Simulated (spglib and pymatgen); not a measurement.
**Ta₂Tl₃Cu₃S₈ structure problem**

The cell below is in an arbitrary setting: basis, origin, orientation and order of atoms are not standard.

```
CELL_PARAMETERS angstrom
      6.23656     1.12949    -3.90089
      3.27502     8.09651     5.46270
     -3.22660    -3.25301     8.09822
ATOMIC_POSITIONS crystal
  Cu 0.00767 0.09563 0.75778
  Cu 0.39607 0.59751 0.50684
  Cu 0.19957 0.34657 0.13001
  S  0.72734 0.26839 0.40489
  S  0.14338 0.42475 0.32671
  S  0.00329 0.15921 0.99359
  S  0.10896 0.77797 0.16779
  S  0.53664 0.01947 0.04105
  S  0.35748 0.67367 0.71395
  S  0.79714 0.91517 0.59919
  S  0.93565 0.53393 0.80623
  Ta 0.88242 0.60627 0.00259
  Ta 0.52158 0.08687 0.26229
  Tl 0.44335 0.34657 0.87379
  Tl 0.32127 0.98027 0.53950
  Tl 0.53055 0.71287 0.17320
```

What is the symmetry of this crystal? Give space group, standard cell and sites.

Monoclinic, point group 2, Pearson symbol mS32; the primitive cell holds 16 atoms. Sites, in one of the equivalent choices of origin:

Space group C2 (No. 5); a = 19.8317 Å, b = 5.5845 Å, c = 7.4423 Å, α = 90.00°, β = 96.43°, γ = 90.00°

| atom | site | symmetry | x | y | z |
|---|---|---|---|---|---|
| Ta | 4c | 1 | 0.3701 | 0.2292 | 0.3103 |
| Tl | 4c | 1 | 0.1832 | 0.5053 | 0.2122 |
| Tl | 2a | 2 | 0.0000 | 0.9878 | 0.0000 |
| Cu | 2b | 2 | 0.5000 | 0.2316 | 0.5000 |
| Cu | 4c | 1 | 0.1255 | 0.2293 | 0.6803 |
| S | 4c | 1 | 0.2157 | 0.4781 | 0.6284 |
| S | 4c | 1 | 0.4063 | 0.4617 | 0.5599 |
| S | 4c | 1 | 0.3365 | 0.4841 | 0.0740 |
| S | 4c | 1 | 0.0391 | 0.4958 | 0.7529 |

Structure: Materials Project mp-554994, relaxed with DFT. Analysis: spglib and pymatgen, 0.01 Å.
